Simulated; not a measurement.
All values below come from PBE-D3(BJ)/def2-SVP. No frequencies were computed at this level.

Input for the program:
```yaml
crystal:
  periodic: [false, false, false]
  atoms:
    - { symbol: Si, position_ang: [0.011978, 0.010932, 0.020153] }
    - { symbol: Si, position_ang: [-1.354533, -1.344145, 1.366696] }
    - { symbol: Si, position_ang: [-1.35483, 1.350709, -1.347469] }
    - { symbol: Si, position_ang: [1.335797, -1.317278, -1.316325] }
    - { symbol: Si, position_ang: [1.365305, 1.35328, 1.370285] }
    - { symbol: Si, position_ang: [-2.695303, -2.712209, 0.018122] }
    - { symbol: Si, position_ang: [-2.72071, 0.015323, -2.748505] }
    - { symbol: Si, position_ang: [-2.697026, -0.017565, 2.736241] }
    - { symbol: Si, position_ang: [-2.681341, 2.725751, 0.00055] }
    - { symbol: Si, position_ang: [0.003649, -2.71657, -2.729591] }
    - { symbol: Si, position_ang: [0.015952, -2.725875, 2.705605] }
    - { symbol: Si, position_ang: [-0.043279, 2.757323, -2.728119] }
    - { symbol: Si, position_ang: [-0.008608, 2.739647, 2.719675] }
    - { symbol: Si, position_ang: [2.714479, -2.719857, -0.003256] }
    - { symbol: Si, position_ang: [2.755026, -0.011854, -2.684629] }
    - { symbol: Si, position_ang: [2.723783, 0.012412, 2.740989] }
    - { symbol: Si, position_ang: [2.693514, 2.721256, -0.010501] }
    - { symbol: Si, position_ang: [-4.092137, -1.371111, -1.3618] }
    - { symbol: Si, position_ang: [-4.059269, 1.331353, 1.372792] }
    - { symbol: Si, position_ang: [-1.344358, -4.051778, -1.347167] }
    - { symbol: Si, position_ang: [-1.373271, -1.335108, -4.094449] }
    - { symbol: Si, position_ang: [-1.365842, 1.358608, 4.049718] }
    - { symbol: Si, position_ang: [-1.339537, 4.032457, 1.34266] }
    - { symbol: Si, position_ang: [1.350725, -4.068221, 1.383219] }
    - { symbol: Si, position_ang: [1.350236, -1.355573, 4.073886] }
    - { symbol: Si, position_ang: [1.348938, 1.316792, -4.080022] }
    - { symbol: Si, position_ang: [1.351535, 4.067433, -1.365519] }
    - { symbol: Si, position_ang: [4.094758, -1.359849, 1.353029] }
    - { symbol: Si, position_ang: [4.074326, 1.362474, -1.323422] }
    - { symbol: Si, position_ang: [-5.423183, 0.001532, -0.001612] }
    - { symbol: Si, position_ang: [-0.023682, -5.413178, 0.035628] }
    - { symbol: Si, position_ang: [-0.0268, 0.012907, -5.414515] }
    - { symbol: Si, position_ang: [0.000709, -0.015421, 5.433638] }
    - { symbol: Si, position_ang: [-0.001119, 5.39994, 0.035316] }
    - { symbol: Si, position_ang: [5.408528, -0.005281, 0.001972] }
    - { symbol: Si, position_ang: [-4.091715, -4.064002, 1.352897] }
    - { symbol: Si, position_ang: [-4.035231, -1.36063, 4.096365] }
    - { symbol: Si, position_ang: [-4.049777, 1.37275, -4.061699] }
    - { symbol: Si, position_ang: [-4.053688, 4.105016, -1.358369] }
    - { symbol: Si, position_ang: [-1.365922, -4.041391, 4.065333] }
    - { symbol: Si, position_ang: [-1.403284, 4.07209, -4.09063] }
    - { symbol: Si, position_ang: [1.331914, -4.075401, -4.065977] }
    - { symbol: Si, position_ang: [1.376858, 4.075323, 4.056058] }
    - { symbol: Si, position_ang: [4.058139, -4.06287, -1.364898] }
    - { symbol: Si, position_ang: [4.04906, -1.342468, -4.05046] }
    - { symbol: Si, position_ang: [4.074329, 1.362771, 4.101056] }
    - { symbol: Si, position_ang: [4.05523, 4.074324, 1.328722] }
    - { symbol: Si, position_ang: [-5.415265, -2.704462, 2.721836] }
    - { symbol: Si, position_ang: [-5.452759, 2.660383, -2.697949] }
    - { symbol: Si, position_ang: [-2.709041, -5.437776, 2.759313] }
    - { symbol: Si, position_ang: [-2.708258, -2.71827, 5.420095] }
    - { symbol: Si, position_ang: [-2.713814, 2.734896, -5.42762] }
    - { symbol: Si, position_ang: [-2.703054, 5.417886, -2.767616] }
    - { symbol: Si, position_ang: [2.708479, -5.42959, -2.705507] }
    - { symbol: Si, position_ang: [2.723068, -2.719325, -5.414738] }
    - { symbol: Si, position_ang: [2.711456, 2.738903, 5.445115] }
    - { symbol: Si, position_ang: [2.720926, 5.467144, 2.707431] }
    - { symbol: Si, position_ang: [5.426857, -2.731313, -2.699435] }
    - { symbol: Si, position_ang: [5.419611, 2.707334, 2.690356] }
    - { symbol: H, position_ang: [-4.943621, -2.182088, -2.201522] }
    - { symbol: H, position_ang: [-4.903797, 2.204052, 2.208514] }
    - { symbol: H, position_ang: [-2.180653, -4.953938, -2.170052] }
    - { symbol: H, position_ang: [-2.21409, -2.214326, -4.944771] }
    - { symbol: H, position_ang: [-2.173769, 2.194373, 4.942964] }
    - { symbol: H, position_ang: [-2.209739, 4.911272, 2.185657] }
    - { symbol: H, position_ang: [2.197353, -4.907105, 2.207887] }
    - { symbol: H, position_ang: [2.232092, -2.200436, 4.919899] }
    - { symbol: H, position_ang: [2.221886, 2.212963, -4.893253] }
    - { symbol: H, position_ang: [2.189125, 4.925174, -2.20868] }
    - { symbol: H, position_ang: [4.866379, -2.199496, 2.233816] }
    - { symbol: H, position_ang: [4.879549, 2.209474, -2.22511] }
    - { symbol: H, position_ang: [-6.269379, 0.828555, -0.82738] }
    - { symbol: H, position_ang: [-6.292185, -0.841763, 0.810548] }
    - { symbol: H, position_ang: [0.831552, -6.268765, -0.865131] }
    - { symbol: H, position_ang: [-0.840622, -6.309993, 0.836454] }
    - { symbol: H, position_ang: [0.845005, -0.801936, -6.272047] }
    - { symbol: H, position_ang: [-0.849675, 0.857543, -6.285395] }
    - { symbol: H, position_ang: [0.859869, 0.830893, 6.309444] }
    - { symbol: H, position_ang: [-0.854352, -0.854969, 6.306502] }
    - { symbol: H, position_ang: [0.799615, 6.255665, 0.837368] }
    - { symbol: H, position_ang: [-0.790897, 6.238111, -0.825411] }
    - { symbol: H, position_ang: [6.284312, 0.845424, 0.839842] }
    - { symbol: H, position_ang: [6.323157, -0.84072, -0.828865] }
    - { symbol: H, position_ang: [-4.903309, -4.879824, 0.529233] }
    - { symbol: H, position_ang: [-4.931375, -0.539445, 4.902063] }
    - { symbol: H, position_ang: [-4.935259, 0.491689, -4.92973] }
    - { symbol: H, position_ang: [-4.890504, 4.922458, -0.532325] }
    - { symbol: H, position_ang: [-0.517743, -4.906627, 4.931864] }
    - { symbol: H, position_ang: [-0.530089, 4.90357, -4.936683] }
    - { symbol: H, position_ang: [0.52116, -4.925186, -4.926597] }
    - { symbol: H, position_ang: [0.52902, 4.932056, 4.928861] }
    - { symbol: H, position_ang: [4.921988, -4.922888, -0.508297] }
    - { symbol: H, position_ang: [4.931366, -0.515261, -4.926251] }
    - { symbol: H, position_ang: [4.908317, 0.515844, 4.885143] }
    - { symbol: H, position_ang: [4.922693, 4.899075, 0.508689] }
    - { symbol: H, position_ang: [-6.255669, -1.893014, 1.876643] }
    - { symbol: H, position_ang: [-6.259023, -3.572847, 3.553045] }
    - { symbol: H, position_ang: [-6.255588, 3.597116, -3.567876] }
    - { symbol: H, position_ang: [-6.288132, 1.884763, -1.888833] }
    - { symbol: H, position_ang: [-1.891283, -6.261273, 1.895635] }
    - { symbol: H, position_ang: [-3.549282, -6.267974, 3.545812] }
    - { symbol: H, position_ang: [-1.882131, -1.872225, 6.2882] }
    - { symbol: H, position_ang: [-3.580626, -3.542197, 6.282496] }
    - { symbol: H, position_ang: [-1.86064, 1.849903, -6.285469] }
    - { symbol: H, position_ang: [-3.573397, 3.593924, -6.300755] }
    - { symbol: H, position_ang: [-1.872372, 6.25824, -1.86936] }
    - { symbol: H, position_ang: [-3.586432, 6.293946, -3.565092] }
    - { symbol: H, position_ang: [3.570067, -6.267947, -3.549233] }
    - { symbol: H, position_ang: [1.870868, -6.305898, -1.869291] }
    - { symbol: H, position_ang: [3.548747, -3.569389, -6.270985] }
    - { symbol: H, position_ang: [1.876269, -1.884844, -6.297821] }
    - { symbol: H, position_ang: [3.574039, 3.584402, 6.343026] }
    - { symbol: H, position_ang: [1.896855, 1.88422, 6.297662] }
    - { symbol: H, position_ang: [3.601273, 6.239986, 3.562775] }
    - { symbol: H, position_ang: [1.869917, 6.262166, 1.880761] }
    - { symbol: H, position_ang: [6.252212, -1.831473, -1.852164] }
    - { symbol: H, position_ang: [6.269701, -3.567938, -3.562551] }
    - { symbol: H, position_ang: [6.276154, 3.5658, 3.558089] }
    - { symbol: H, position_ang: [6.274765, 1.880018, 1.86764] }
basis:
  gaussian: { orbitals: def2-svp }
hamiltonian:
  xc: pbe
  dispersion: d3bj
relax:
  max_steps: 150
  f_tol: 0.02
scf:
  lower_state_search: "off"
```

Output:

```
[...]
15044 factors; their error is unknown
1.03 GiB of the device are held for the grids
61.51 GiB of device memory are held for the factors and their scratch space
mean field evaluation 64: about -465397.7611 eV, gradient 4.3e-6 eV
mean field -465397.76113933 eV, -17103.0522639378 hartree, gradient 4.3e-6 eV, S^2 0.000000; 0 other end points of the search recorded, 0 dependent functions left out
reference -465397.76127777 eV, -17103.0522690254 hartree; 443, 443 occupied and 919, 919 virtual orbitals, 15044 factors
relax step   5: F+E_penalty+E_count = -465409.72630069 eV  Δ(F+E_penalty+E_count) = -1.391e-1 eV  max|allowed force component| = 1.869e-2 eV/Å  Δτ_max = 0.1547 Å  (21 SCF iters, accepted)
these checks for a lower state are left out or cut short: stability, starts, cluster_reference, orbital_swaps, neighbouring_geometries, increment
15044 factors; their error is unknown
1.03 GiB of the device are held for the grids
61.50 GiB of device memory are held for the factors and their scratch space
mean field -465397.76829984 eV, -17103.0525270818 hartree, gradient 3.3e-6 eV, S^2 0.000000; 0 other end points of the search recorded, 0 dependent functions left out
reference -465397.76843825 eV, -17103.0525321681 hartree; 443, 443 occupied and 919, 919 virtual orbitals, 15044 factors
relax step   6: F+E_penalty+E_count = -465409.72968517 eV  Δ(F+E_penalty+E_count) = -3.384e-3 eV  max|allowed force component| = 1.351e-2 eV/Å  Δτ_max = 0.0343 Å  (23 SCF iters, accepted)
Total energy: -465409.72982358 eV, -17103.4921049711 hartree
Atom 0 at    -0.000338     0.000141     0.003212 Å, force    -0.001669     0.000623    -0.000039 eV/Å
Atom 1 at    -1.361897    -1.361157     1.369050 Å, force     0.000553    -0.001266     0.001330 eV/Å
Atom 2 at    -1.365287     1.361146    -1.359781 Å, force    -0.000313     0.001580    -0.001481 eV/Å
Atom 3 at     1.361255    -1.364460    -1.359037 Å, force     0.001852    -0.002882    -0.003929 eV/Å
Atom 4 at     1.363670     1.364984     1.362987 Å, force     0.001292     0.000647     0.002319 eV/Å
Atom 5 at    -2.727343    -2.726599     0.021496 Å, force    -0.002030     0.001168    -0.003646 eV/Å
Atom 6 at    -2.730393     0.011281    -2.723672 Å, force    -0.000742    -0.005958     0.004425 eV/Å
Atom 7 at    -2.724860    -0.011020     2.734515 Å, force    -0.002049     0.002791    -0.002506 eV/Å
Atom 8 at    -2.729939     2.725974    -0.010572 Å, force    -0.001827    -0.000773     0.003199 eV/Å
Atom 9 at     0.010800    -2.728947    -2.723265 Å, force    -0.001545     0.002229     0.000997 eV/Å
Atom 10 at    -0.011981    -2.724847     2.734319 Å, force     0.001737     0.001849     0.000214 eV/Å
Atom 11 at    -0.017136     2.725346    -2.726183 Å, force     0.007209    -0.003647     0.000085 eV/Å
Atom 12 at     0.014772     2.730938     2.727133 Å, force    -0.000389    -0.002037    -0.000069 eV/Å
Atom 13 at     2.725259    -2.729981    -0.009506 Å, force    -0.000321     0.000450     0.003339 eV/Å
Atom 14 at     2.726353    -0.016539    -2.724960 Å, force    -0.004380     0.002518    -0.000858 eV/Å
Atom 15 at     2.730007     0.016365     2.727020 Å, force    -0.001046    -0.002415    -0.001781 eV/Å
Atom 16 at     2.727459     2.728339     0.011322 Å, force    -0.000439    -0.000019    -0.002625 eV/Å
Atom 17 at    -4.075003    -1.356910    -1.348522 Å, force     0.001893     0.004187     0.003376 eV/Å
Atom 18 at    -4.074150     1.354596     1.362078 Å, force     0.000891     0.001062    -0.005717 eV/Å
Atom 19 at    -1.357736    -4.073598    -1.348895 Å, force     0.002053    -0.001828     0.002653 eV/Å
Atom 20 at    -1.357652    -1.356627    -4.070817 Å, force     0.001973    -0.000328     0.000542 eV/Å
Atom 21 at    -1.350929     1.359540     4.077641 Å, force     0.003572    -0.002656     0.000962 eV/Å
Atom 22 at    -1.357393     4.074325     1.355424 Å, force     0.002370     0.002802    -0.000942 eV/Å
Atom 23 at     1.353002    -4.074432     1.361939 Å, force    -0.000639     0.000503    -0.005349 eV/Å
Atom 24 at     1.359828    -1.351177     4.076466 Å, force    -0.001697     0.000883     0.000189 eV/Å
Atom 25 at     1.353652     1.352749    -4.070557 Å, force    -0.002463     0.001813     0.002262 eV/Å
Atom 26 at     1.352411     4.073478    -1.356488 Å, force    -0.002771     0.001153     0.002902 eV/Å
Atom 27 at     4.073994    -1.356384     1.355679 Å, force    -0.004300     0.004615     0.000155 eV/Å
Atom 28 at     4.073925     1.353587    -1.355324 Å, force    -0.002275    -0.002089    -0.000517 eV/Å
Atom 29 at    -5.439369     0.006994    -0.001059 Å, force     0.003538    -0.001860     0.002725 eV/Å
Atom 30 at     0.002763    -5.439076     0.000784 Å, force     0.003391     0.001325    -0.001343 eV/Å
Atom 31 at    -0.002060    -0.001406    -5.435860 Å, force     0.002480    -0.002099     0.000909 eV/Å
Atom 32 at    -0.000485    -0.001765     5.442251 Å, force    -0.000218     0.002690    -0.001862 eV/Å
Atom 33 at     0.003886     5.438821     0.005789 Å, force     0.000574    -0.004022    -0.003059 eV/Å
Atom 34 at     5.438959     0.003980     0.005614 Å, force     0.001214    -0.000238    -0.001077 eV/Å
Atom 35 at    -4.091802    -4.091357     1.387873 Å, force     0.000083    -0.001682     0.002706 eV/Å
Atom 36 at    -4.090456    -1.373505     4.102512 Å, force    -0.005406    -0.000190     0.000566 eV/Å
Atom 37 at    -4.099741     1.373614    -4.088184 Å, force    -0.002956    -0.001372    -0.009658 eV/Å
Atom 38 at    -4.096381     4.091287    -1.375408 Å, force    -0.001551     0.002274    -0.000555 eV/Å
Atom 39 at    -1.375279    -4.087932     4.104217 Å, force     0.001551    -0.005236     0.000865 eV/Å
Atom 40 at    -1.382269     4.087804    -4.094364 Å, force     0.001149     0.004117     0.000962 eV/Å
Atom 41 at     1.373570    -4.097421    -4.088344 Å, force     0.004044    -0.003131    -0.007353 eV/Å
Atom 42 at     1.380379     4.100124     4.088683 Å, force     0.000378     0.001475     0.007096 eV/Å
Atom 43 at     4.089942    -4.097339    -1.373716 Å, force     0.004025    -0.002353     0.001126 eV/Å
Atom 44 at     4.089809    -1.382182    -4.091839 Å, force     0.006498    -0.002827    -0.000764 eV/Å
Atom 45 at     4.096904     1.382748     4.090140 Å, force     0.000982     0.004384     0.002103 eV/Å
Atom 46 at     4.094815     4.096658     1.372397 Å, force     0.003745     0.003109     0.002388 eV/Å
Atom 47 at    -5.453980    -2.885689     2.899007 Å, force     0.004341    -0.007285     0.007413 eV/Å
Atom 48 at    -5.460175     2.896620    -2.894836 Å, force     0.006981     0.013510    -0.007593 eV/Å
Atom 49 at    -2.887567    -5.452135     2.901902 Å, force    -0.006006     0.004675     0.004393 eV/Å
Atom 50 at    -2.896043    -2.892987     5.465396 Å, force    -0.005390    -0.004911    -0.001813 eV/Å
Atom 51 at    -2.899625     2.886755    -5.453836 Å, force    -0.006237     0.009124    -0.001244 eV/Å
Atom 52 at    -2.892455     5.452047    -2.889901 Å, force    -0.007032    -0.000714    -0.007151 eV/Å
Atom 53 at     2.894615    -5.459246    -2.893728 Å, force     0.004499     0.002413    -0.003886 eV/Å
Atom 54 at     2.890254    -2.899901    -5.452633 Å, force     0.004086    -0.001071     0.002536 eV/Å
Atom 55 at     2.892725     2.896369     5.451889 Å, force     0.008516     0.005672    -0.001362 eV/Å
Atom 56 at     2.900362     5.460884     2.891700 Å, force     0.007008    -0.008157     0.007518 eV/Å
Atom 57 at     5.452427    -2.894271    -2.886894 Å, force    -0.001519    -0.003852    -0.008720 eV/Å
Atom 58 at     5.458104     2.901888     2.892353 Å, force    -0.004273     0.006167     0.008473 eV/Å
Atom 59 at    -4.931739    -2.240019    -2.227381 Å, force    -0.002026    -0.001977    -0.002959 eV/Å
Atom 60 at    -4.930084     2.237069     2.242538 Å, force    -0.001352     0.001375     0.001201 eV/Å
Atom 61 at    -2.240949    -4.929385    -2.228765 Å, force    -0.001306    -0.001404    -0.001307 eV/Å
Atom 62 at    -2.238696    -2.238537    -4.926805 Å, force    -0.001361    -0.000749    -0.000814 eV/Å
Atom 63 at    -2.231766     2.241300     4.933851 Å, force    -0.001389     0.001592     0.002174 eV/Å
Atom 64 at    -2.237358     4.930940     2.237879 Å, force    -0.001140     0.000201     0.000399 eV/Å
Atom 65 at     2.234612    -4.931124     2.242390 Å, force     0.002389    -0.001857     0.001873 eV/Å
Atom 66 at     2.243007    -2.231887     4.931514 Å, force    -0.000123    -0.000928     0.001806 eV/Å
Atom 67 at     2.235039     2.234941    -4.925969 Å, force     0.000504     0.000217    -0.001600 eV/Å
Atom 68 at     2.231871     4.929576    -2.239776 Å, force     0.001901     0.001401    -0.001330 eV/Å
Atom 69 at     4.929154    -2.236033     2.239497 Å, force     0.003549    -0.002719     0.001246 eV/Å
Atom 70 at     4.929189     2.233016    -2.239479 Å, force     0.002248     0.001942     0.000276 eV/Å
Atom 71 at    -6.314917     0.871866    -0.864668 Å, force    -0.000068    -0.000235     0.000608 eV/Å
Atom 72 at    -6.351759    -0.838293     0.843468 Å, force    -0.000306    -0.002174     0.001878 eV/Å
Atom 73 at     0.865143    -6.319336    -0.860859 Å, force    -0.001611     0.001355     0.001227 eV/Å
Atom 74 at    -0.844892    -6.346824     0.847991 Å, force    -0.001722     0.000566     0.000540 eV/Å
Atom 75 at     0.852652    -0.856389    -6.329519 Å, force     0.001218    -0.002573    -0.000936 eV/Å
Atom 76 at    -0.856129     0.853503    -6.330341 Å, force     0.000297    -0.000769     0.001218 eV/Å
Atom 77 at     0.848050     0.845884     6.348889 Å, force    -0.000547     0.000136    -0.000254 eV/Å
Atom 78 at    -0.862012    -0.863405     6.323262 Å, force     0.001165     0.001051    -0.000935 eV/Å
Atom 79 at     0.866004     6.318661     0.867549 Å, force     0.001160     0.000477     0.001589 eV/Å
Atom 80 at    -0.842771     6.347380    -0.841279 Å, force    -0.003419     0.000640    -0.003133 eV/Å
Atom 81 at     6.319504     0.865407     0.867717 Å, force    -0.000151    -0.001617    -0.001055 eV/Å
Atom 82 at     6.345937    -0.843360    -0.842903 Å, force    -0.000754     0.000908     0.000232 eV/Å
Atom 83 at    -4.956383    -4.956299     0.499586 Å, force    -0.001932    -0.003073    -0.004441 eV/Å
Atom 84 at    -4.955016    -0.481898     4.964241 Å, force    -0.000842     0.003227     0.002111 eV/Å
Atom 85 at    -4.964176     0.481858    -4.950375 Å, force     0.001025    -0.000386     0.000990 eV/Å
Atom 86 at    -4.957521     4.957469    -0.484902 Å, force    -0.003226     0.001560     0.003224 eV/Å
Atom 87 at    -0.484215    -4.951419     4.967824 Å, force     0.001801    -0.000298     0.000179 eV/Å
Atom 88 at    -0.492965     4.951626    -4.959353 Å, force     0.002663    -0.000117    -0.001503 eV/Å
Atom 89 at     0.482519    -4.961199    -4.951462 Å, force    -0.003305    -0.001339    -0.001176 eV/Å
Atom 90 at     0.490947     4.964339     4.953276 Å, force    -0.001806     0.000402     0.000195 eV/Å
Atom 91 at     4.955084    -4.960328    -0.483652 Å, force    -0.000356    -0.000616     0.002236 eV/Å
Atom 92 at     4.954501    -0.492837    -4.956014 Å, force     0.000031     0.002120    -0.000327 eV/Å
Atom 93 at     4.961321     0.494254     4.955093 Å, force     0.001809    -0.004071     0.002587 eV/Å
Atom 94 at     4.957913     4.958522     0.479530 Å, force     0.001705     0.002038    -0.003033 eV/Å
Atom 95 at    -6.654864    -2.247634     2.260181 Å, force     0.001642     0.005443    -0.005633 eV/Å
Atom 96 at    -5.962161    -3.891627     3.905604 Å, force     0.002625    -0.001123     0.002331 eV/Å
Atom 97 at    -5.945224     3.908456    -3.907246 Å, force     0.002187    -0.000779    -0.000506 eV/Å
Atom 98 at    -6.676264     2.274140    -2.270109 Å, force    -0.001042    -0.006953     0.007138 eV/Å
Atom 99 at    -2.249848    -6.654254     2.265067 Å, force     0.003985     0.000867    -0.005024 eV/Å
Atom 100 at    -3.893679    -5.957689     3.909376 Å, force    -0.003979     0.001136     0.002524 eV/Å
Atom 101 at    -2.270229    -2.266074     6.679055 Å, force     0.003319     0.003709    -0.002089 eV/Å
Atom 102 at    -3.907302    -3.904305     5.953566 Å, force    -0.000915    -0.001360    -0.001453 eV/Å
Atom 103 at    -2.266479     2.253755    -6.660644 Å, force    -0.000005    -0.003377     0.003957 eV/Å
Atom 104 at    -3.907360     3.896403    -5.952857 Å, force    -0.000036    -0.000733     0.002037 eV/Å
Atom 105 at    -2.252382     6.654275    -2.255366 Å, force     0.003411    -0.003703     0.005761 eV/Å
Atom 106 at    -3.899846     5.958539    -3.895926 Å, force    -0.001494    -0.002602    -0.000986 eV/Å
Atom 107 at     3.906073    -5.947441    -3.904707 Å, force     0.001303     0.002400    -0.002945 eV/Å
Atom 108 at     2.269513    -6.673718    -2.267877 Å, force    -0.005623     0.001816     0.006214 eV/Å
Atom 109 at     3.899395    -3.908938    -5.949199 Å, force     0.002260    -0.003364     0.002908 eV/Å
Atom 110 at     2.260098    -2.268856    -6.661810 Å, force    -0.006946     0.005403     0.002603 eV/Å
Atom 111 at     3.899658     3.902842     5.958514 Å, force     0.000182     0.000704    -0.003352 eV/Å
Atom 112 at     2.255670     2.259288     6.654243 Å, force    -0.005809    -0.005168    -0.002029 eV/Å
Atom 113 at     3.912174     5.949762     3.901962 Å, force     0.001641    -0.001557     0.002155 eV/Å
Atom 114 at     2.273333     6.674487     2.266761 Å, force    -0.005312     0.001650    -0.008148 eV/Å
Atom 115 at     6.654083    -2.255332    -2.250176 Å, force    -0.002315     0.002167     0.003776 eV/Å
Atom 116 at     5.958941    -3.901838    -3.892822 Å, force    -0.002266    -0.000022    -0.000271 eV/Å
Atom 117 at     5.947998     3.913359     3.902650 Å, force    -0.002352     0.000707     0.000833 eV/Å
Atom 118 at     6.671624     2.274341     2.267114 Å, force    -0.002178    -0.004478    -0.006615 eV/Å
Dipole moment:    -0.003564    -0.002842     0.000774 e Å
Checks for a lower state left out: stability, starts, cluster_reference, orbital_swaps, neighbouring_geometries, increment
```
